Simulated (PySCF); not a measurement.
Gas-phase reaction: SiCl3 + 2 SiH3 ⇌ 6 H + 3 SiCl

Method: PySCF energies plus ideal-gas RRHO corrections (1 bar). 'Table' is the NASA 1993 thermochemical table (part measured, part estimated). After a fit of one offset per element over all species, the range-separated, M06-2X, PBE0/def2-QZVP and CCSD(T)/def2-TZVPP enthalpies, where run, lie to one side of the table for SiCl3 (+68 kJ/mol), SiH3 (-20 kJ/mol), SiCl (-55 kJ/mol): a fault of the table's entry, another state or a shared error of the levels is possible; this was not checked at source. † marks an energy on the PBE0/def2-TZVP geometry and frequencies; other levels use their own. Open shells (unrestricted): SiCl3 (multiplicity 2), SiH3 (multiplicity 2), H (multiplicity 2), SiCl (multiplicity 2, electronic degeneracy 4). Spin-orbit splitting is ignored; it lowers the true energy and changes the entropy of SiCl. B3LYP is the form with VWN-RPA correlation. For this reaction the table lies outside the span of B3LYP, CCSD(T), M06-2X, MP2, PBE0, r2SCAN, ωB97M-V, ωB97X-V in their largest bases here; which side is off was not settled. The harmonic model lacks anharmonicity and excited electronic states, which grow with temperature; levels with a mode under 35 cm⁻¹ are left out. The table's entry may be an old estimate for SiCl3, SiH3, SiCl (not checked at source).

log10 K (1 bar standard state):

```tsv
T (K)	table	B3LYP/def2-TZVP†	PBE0/def2-SVP†	PBE0/def2-TZVP	LDA/def2-TZVP†	ωB97M-V/def2-TZVP†
600	-128.5	-110.3	-108.5	-109.1	-123.2	-110.0
1000	-62.3	-51.5	-50.4	-50.8	-59.2	-51.3
1600	-24.9	-18.2	-17.5	-17.8	-23.0	-18.1
2000	-12.4	-7.1	-6.5	-6.7	-10.9	-7.0
2500	-2.4	1.8	2.3	2.1	-1.3	1.9
```
Ten kJ in ΔG° is worth 0.87 decades in K at 600 K and 0.21 at 2500 K.
